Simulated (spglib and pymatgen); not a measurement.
Data:

```
Sm2Cr2Fe15
1.0
    4.21136     2.43143     4.16208
   -4.21136     2.43143     4.16208
    0.00000    -4.86287     4.16208
Sm Cr Fe
2 2 15
Direct
  0.65751   0.65751   0.65751
  0.34249   0.34249   0.34249
  0.08606   0.08606   0.08606
  0.91394   0.91394   0.91394
  0.33856   0.84451   0.33856
  0.66144   0.15549   0.66144
  0.33856   0.33856   0.84451
  0.66144   0.66144   0.15549
  0.84451   0.33856   0.33856
  0.15549   0.66144   0.66144
  0.00000   0.50000   0.00000
  0.00000   0.00000   0.50000
  0.50000   0.00000   0.00000
  0.29809   0.00000   0.70191
  0.70190   0.00000   0.29810
  0.70191   0.29809   0.00000
  0.29809   0.70191   0.00000
  0.00000   0.70191   0.29810
  0.00000   0.29809   0.70191
```

Q: Determine the space group and list the independent atoms.

A: Trigonal, point group -3m, Pearson symbol hR19; the primitive cell holds 19 atoms. Sites, in one of the equivalent choices of origin:

Space group R-3m, hexagonal axes (No. 166); a = b = 8.4227 Å, c = 12.4862 Å, α = β = 90.00°, γ = 120.00°

```csv
atom,site,symmetry,x,y,z
Sm,6c,3m,0.0000,0.0000,0.3425
Cr,6c,3m,0.0000,0.0000,0.0861
Fe,18h,.m,0.5020,0.0040,0.1595
Fe,9d,.2/m,0.5000,0.5000,0.5000
Fe,18f,.2,0.0000,0.2981,0.0000
```

Coordinates from mp-3890 of the Materials Project (computed, not measured). Analysis: spglib and pymatgen, 0.01 Å.
